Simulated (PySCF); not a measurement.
Gas-phase reaction: WO2F2 + O = WO3 + F2

Energies from PySCF (xtb for GFN2), thermal terms from the rigid-rotor harmonic-oscillator model, ideal gas at 1 bar. † marks an energy on the PBE0/def2-TZVP geometry and frequencies; other levels use their own. Open shells (unrestricted): O (multiplicity 3, electronic degeneracy 9); the rest are closed-shell singlets. GFN2 has no spin-polarisation term. Spin-orbit splitting is ignored; it lowers the true energy and changes the entropy of O. W: scalar-relativistic def2 core potential, no spin-orbit coupling. WO2F2: computed as isolated molecules; such fragments, hydroxides, amides, oligomers or adducts are transient or little studied in the gas. The harmonic model lacks anharmonicity and excited electronic states, which grow with temperature; levels with a mode under 35 cm⁻¹ are left out. Warning, point group unlike the PBE0 one: WO2F2 (GFN2-xTB).

```
level               ΔE electronic, kJ  ΔH°(298 K), kJ  ΔS°(298 K), J/K  ΔG°(1400 K), kJ
------------------  -----------------  --------------  ---------------  ---------------
GFN2-xTB                          111             108                7              107
HF/def2-TZVP†                     743             743                8              744
M06-2X/def2-TZVP†                 457             457                8              457
PBE/def2-TZVP†                    358             358                8              358
PBE0/def2-QZVP†                   445             446                8              446
PBE0/def2-TZVP                    438             438                8              438
ωB97M-V/def2-TZVP†                448             449                8              449
ωB97X-V/def2-TZVP†                451             452                8              452
```
ΔH° is lowest at GFN2-xTB and highest at HF/def2-TZVP†. No reference value is set beside these.
